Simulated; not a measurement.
Output of an unnamed-code run (abridged):

```
WARN output.stress: scf.convergence.dr2_threshold = 1e-7 eV (the SCF's general default) is looser than the 5e-10 eV advised for a printed stress (1e-10 eV for …
WARN output.stress: scf.exx.energy_threshold = 1e-6 eV is looser than the 5e-8 eV advised for a stress under a hybrid functional (1e-8 eV for each atom of the …
WARN dft: RAYON_NUM_THREADS=1 ignored (pool sized by the plan → 1); use --threads N
Pseudopotentials: kind: paw
Pseudopotential: K, paw, valence charge 9
Pseudopotential: Nb, paw, valence charge 13
Pseudopotential: O, paw, valence charge 6
davidson cushion auto → on  (no smearing: the cushion is to keep the highest requested band from converging to the state above it …
Crystal: 5 atoms, lattice volume = 66.192 Å³
Basis set: ecut = 420.4159175005146 eV, 1325 PW (Γ), exchange–correlation on 54×54×60 points (8 copies of the dense FFT grid, shifted against one another)
Bands: 25, of which v1, the nominal top of the filled ones, is band 20 counted from 1 (19 counted from 0)
Symmetry: 8 space group operations
Space group: P4mm (ITA 99), of the structure as read, at distance tolerance 4.0e-5 Å
k-points: 6 of 64 (time reversal used)
PAW frozen core: K, regenerated for the run's functional, and the local potential with it
PAW frozen core: Nb, regenerated for the run's functional, and the local potential with it
PAW frozen core: O, regenerated for the run's functional, and the local potential with it
Initial density: superposition of atomic densities (neutral atoms: chi_scale 0, normalization atom), corrected by the library's trained network
Initial wavefunctions: pseudopotential atomic-orbital guess
Eigensolver: davidson
Functional: x = pbe(κ = 0.804, μ = 0.2195149727645171), c = pbe(β = 0.06672455060314922), warm-up for x = 0.75 pbe(κ = 0.804, μ = 0.2195149727645171) + 0.25 exact, c = pbe(β = 0.06672455060314922)
   [... inner SCF lines left out ...]
SCF 1 stopped early in 2 iterations: F = -7797.582796 eV  dr2 = 7.91e-5
Functional: x = 0.75 pbe(κ = 0.804, μ = 0.2195149727645171) + 0.25 exact, c = pbe(β = 0.06672455060314922)
Exchange kernel: α = 0.2500, full range, Wigner–Seitz truncation, v(0) = 8972.3293 eV·Å³, q-mesh 4×4×4, nearest image of the exchange supercell L = 16.05 Å, …
SCF 2 stopped early in 7 iterations: F = -7800.010754 eV  dr2 = 4.79e-6
hybrid outer 1: dexx = +3.040e-2 eV, tail = 5.65e-5 eV
Exchange kernel: α = 0.2500, full range, Wigner–Seitz truncation, v(0) = 8972.3293 eV·Å³, q-mesh 4×4×4, nearest image of the exchange supercell L = 16.05 Å, …
SCF 3 converged in 6 iterations: F = -7800.010469 eV  dr2 = 2.87e-10
hybrid outer 2: dexx = +1.239e-6 eV, tail = 2.39e-8 eV, Δε = 2.63e-3 eV (about 5.98e-5 eV left of the loop's levels), ΔF = 2.78e-2 eV/Å (tail 3.00e-3)
Exchange kernel: α = 0.2500, full range, Wigner–Seitz truncation, v(0) = 8972.3293 eV·Å³, q-mesh 4×4×4, nearest image of the exchange supercell L = 16.05 Å, …
SCF 4 converged in 2 iterations: F = -7800.010469 eV  dr2 = 3.90e-10
hybrid outer 3: dexx = +1.167e-9 eV, tail = 8.38e-10 eV, Δε = 7.80e-5 eV (about 1.48e-5 eV left of the loop's levels), ΔF = 3.81e-4 eV/Å (tail 5.63e-4)
hybrid SCF converged: 3 outer / 15 inner (+2 warm-up), last move |dexx| = 1.17e-9 eV, tail = 8.38e-10 eV
Stability not checked (fock_operator)
Free energy (F): -7800.010469 eV
Frozen-core exchange: fock
Harris-Foulkes:  -7800.010469 eV  (|F-HF|=8.55e-11)
Internal energy: -7800.010469 eV  (E = F + TS)
E sigma→0 (E₀):  -7800.010469 eV
Fermi energy:    6.348262 eV
--- Per-component energies (eV) ---
  E_band       = -336.608268
  E_kinetic    = 1173.871806
  E_local      = -2418.247415  (includes V_loc(G=0)·N_el)
  E_nonlocal   = 264.602568
  E_hartree    = 819.425517
  E_xc         = -411.379503
  E_vxc        = -510.296930  (∫ρ·V_xc dr)
  E_exx        = -134.886527  (= α·E_x^exact, valence–valence)
  E_paw        = -4315.973864  (= ΣΔE_a)
  E_vpaw       = -215.623507  (= ΣTr[D̂ρ^β])
  E_aug_tail   = 0.007228  (compensation charges beyond the density's cutoff)
  E_ewald      = -2776.812643
  E_core_change = -0.617636  (= ΣΔE_core)
  E_smearing   = -0.000000  (= −TS)
  E_closure    = 0.000000  (closes the sum)
  Σ components = -7800.010469   (vs F -7800.010469, Δ=-9.09e-13)
--- Forces (eV/Å), atoms counted from 1 ---
  atom   1  K     -0.00000000    -0.00000000     0.00180303
  atom   2  Nb     0.00000000    -0.00000000     0.51853571
  atom   3  O      0.00000000     0.00000000     0.18533478
  atom   4  O      0.00000000     0.00000000     0.18533478
  atom   5  O     -0.00000000    -0.00000000    -0.89099732
  max |Σ_I F_I| component: 1.10e-5 eV/Å
--- Stress (GPa, compression-positive) ---
       -6.541482       0.000000      -0.000000
        0.000000      -6.541482       0.000000
        0.000000       0.000000      -6.756034
  P = ⅓ Tr σ = -6.6130 GPa (-66.130 kbar)
  The stress holds the Pulay correction. Without it, at fixed plane waves, as pw.x and ABINIT print it: P = -6.9942 GPa
--- Band table (eV; the first three rows and the last of 6) ---
  k-point 0: bands = ["-51.8667", "-26.5988", "-26.4873", "-26.4865", "-22.7804", "-12.0689", "-11.6219", "-11.6171", "-4.9776", "-4.9775", "-4.9016", "3.4781", "3.5678", "3.5890", "4.4622", "4.4661", "4.8766", "5.3895", "5.4315", "5.6370", [...]
  k-point 1: bands = ["-51.8657", "-26.6781", "-26.4829", "-26.4826", "-22.7673", "-11.9822", "-11.6010", "-11.1026", "-4.9800", "-4.9370", "-4.8651", "1.5176", "3.0374", "3.1824", "3.9460", "4.1317", "4.9053", "5.1424", "5.3974", "5.5465", [...]
  k-point 2: bands = ["-51.8651", "-26.5949", "-26.5912", "-26.4811", "-22.7647", "-11.9871", "-11.6003", "-10.9579", "-4.9758", "-4.9450", "-4.8714", "1.4951", "3.1659", "3.4680", "3.7250", "3.8154", "4.5699", "5.1590", "5.3462", "5.4741", [...]
  k-point 5: bands = ["-51.8624", "-26.6655", "-26.5813", "-26.5812", "-22.7478", "-11.1266", "-10.9663", "-10.9186", "-5.1510", "-5.1349", "-5.0418", "1.3120", "1.3883", "2.0451", "2.5254", "2.6832", "2.7184", "6.0749", "6.1451", "6.3483", [...]
```

The structure:

```xyz
5
Lattice="4.0130 0.0000 0.0000 0.0000 4.0130 0.0000 0.0000 0.0000 4.1103" Properties=species:S:1:pos:R:3 pbc="T T T"
K      2.0065     2.0065     2.0549
Nb     0.0000     0.0000     0.0613
O      2.0065     0.0000     4.0040
O      0.0000     2.0065     4.0040
O      0.0000     0.0000     1.9386
```

Question: Write an input that gives this output.

Answer: Other spellings and defaults could give the same log, and not every line can be read from it. The input that was run (DFT, PBE0, plane waves, default PAW files made with PBE):

Input for the unnamed code:
```yaml
# KNbO3
crystal:
  lattice:
    - [4.012970, 0.000000, 0.000000]
    - [0.000000, 4.012970, 0.000000]
    - [0.000000, 0.000000, 4.110290]
  atoms:
    - { symbol: K, position: [0.500000, 0.500000, 0.499950] }
    - { symbol: Nb, position: [0.000000, 0.000000, 0.014920] }
    - { symbol: O, position: [0.500000, 0.000000, 0.974140] }
    - { symbol: O, position: [0.000000, 0.500000, 0.974140] }
    - { symbol: O, position: [0.000000, 0.000000, 0.471650] }
basis:
  ecutwfc: 30.9 Ry
kpoints:
  mp_grid: { grid: [4, 4, 4], shift: [0.5, 0.5, 0.5] }
hamiltonian:
  xc: pbe0
  pseudopotentials: { kind: paw }
scf:
  occupations: { method: fixed }
output:
  forces: true
  eigenvalues: true
  stress: true
```

The starting cell comes from a database of computed structures (which also holds hypothetical and non-ambient phases and stackings), without a prior relaxation at this level. With a pressure of about -7 GPa the cell is away from its equilibrium volume at this level. The unnamed code's pressure includes its estimate of the finite-basis (Pulay) stress. Another mesh or the band path of this cell gives a smaller gap, so this value is not converged in the mesh.

The unnamed code is a first-principles code.
